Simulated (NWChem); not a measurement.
CH6F2Si2; SMILES C(F)([SiH2][SiH3])F

```xyz
11

F     -0.3315     1.3913    -1.4186
C      0.2565     1.4273    -0.1721
F     -0.7427     1.6402     0.7538
Si     1.0736    -0.2830     0.1786
Si    -0.6014    -1.9234     0.0490
H      0.9164     2.3037    -0.1475
H      1.6982    -0.2241     1.5291
H      2.1457    -0.4945    -0.8331
H     -1.2129    -1.9281    -1.3059
H     -0.0150    -3.2663     0.3142
H     -1.6610    -1.6571     1.0570
```
Atoms are numbered in this order, from 1.

All runs: NWChem. Pople sets run with spherical d functions. STO-3G and 3-21G are far too small for this property and stand as cheap habits. Structure relaxed at the B3LYP/6-31G* (spherical d) level. Field at 589 nm.

Task: Among these, which level gives the highest value of “anisotropy (bohr³)”?
(A) B3LYP/STO-3G
(B) B3LYP/def2-SVP
(C) B3LYP/6-31G*

Result: C, B3LYP/6-31G*. Values: B3LYP/STO-3G 9.5; B3LYP/def2-SVP 17.3; B3LYP/6-31G* 20.5
